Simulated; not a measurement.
**A faulty run on H-capped Ge nanowire along [001] with a Si core (41 atoms)**

Program: an electronic-structure code. The cell: 12 Ge, 9 Si and 20 H.

input.yaml reads:

```yaml
crystal:
  lattice:
    - [22.5001, 0.0, 0.0]
    - [0.0, 22.5001, 0.0]
    - [0.0, 0.0, 5.658]
  atoms:
    - { symbol: Ge, position: [0.3238, 0.41126, 0.49813] }
    - { symbol: Ge, position: [0.32173, 0.49952, 0.2518] }
    - { symbol: Ge, position: [0.32176, 0.58792, 0.5044] }
    - { symbol: Ge, position: [0.41166, 0.32098, 0.00326] }
    - { symbol: Ge, position: [0.50125, 0.32236, 0.24646] }
    - { symbol: Si, position: [0.49965, 0.41063, 0.50119] }
    - { symbol: Si, position: [0.41054, 0.40966, 0.74825] }
    - { symbol: Si, position: [0.41157, 0.49986, 0.99753] }
    - { symbol: Si, position: [0.49922, 0.49968, 0.24317] }
    - { symbol: Si, position: [0.49973, 0.58809, 0.50369] }
    - { symbol: Si, position: [0.41087, 0.58655, 0.75529] }
    - { symbol: Ge, position: [0.41129, 0.67882, 0.00141] }
    - { symbol: Ge, position: [0.49966, 0.67825, 0.24911] }
    - { symbol: Ge, position: [0.58995, 0.32317, 0.00112] }
    - { symbol: Ge, position: [0.67892, 0.40976, 0.49729] }
    - { symbol: Si, position: [0.58751, 0.41085, 0.75381] }
    - { symbol: Si, position: [0.58929, 0.49996, 0.00413] }
    - { symbol: Ge, position: [0.67799, 0.50199, 0.25201] }
    [... 17 atom lines left out ...]
    - { symbol: H, position: [0.73207, 0.41004, 0.6619] }
    - { symbol: H, position: [0.73348, 0.4981, 0.09146] }
    - { symbol: H, position: [0.67611, 0.64482, 0.34742] }
    - { symbol: H, position: [0.73212, 0.58863, 0.6529] }
    - { symbol: H, position: [0.64349, 0.67808, 0.15498] }
    - { symbol: H, position: [0.58816, 0.73342, 0.84483] }
kpoints:
  mp_grid: { grid: [0, 1, 2] }
hamiltonian:
  xc: pbe
scf:
  occupations: { method: fixed }
  max_iter: 75
output:
  forces: true
```

The run is started by

```console
$ dft run input.yaml --threads 4 --pin off --max-ram 15872MiB --backend cpu --events-out ev --progress --plain --runs-dir out
```

The log of the run:

```text
Error: invalid value for `kpoints.mp_grid.grid`: each dimension must be in 1..=255
```

The job ended after 0.04 s (4 threads of Arm Neoverse V2, shared host; peak memory 0.075 GiB).

**Question.** What is wrong with this input, and how is it mended?

A zero in the k-mesh: kpoints.mp_grid.grid = [0, 1, 2].

The fix is to set kpoints.mp_grid.grid back to [1, 1, 2].

The program refused it before any cycle.

[Logs are printed without paths, hosts, clocks, repeated set-up lines and the standing remarks that a program may print on its own settings, such as how far it seeks lower states.]

[Hosts, paths, dates, database ids (printed as entryN), source tags and the programs' standing remarks are cut or masked in the printed files.]
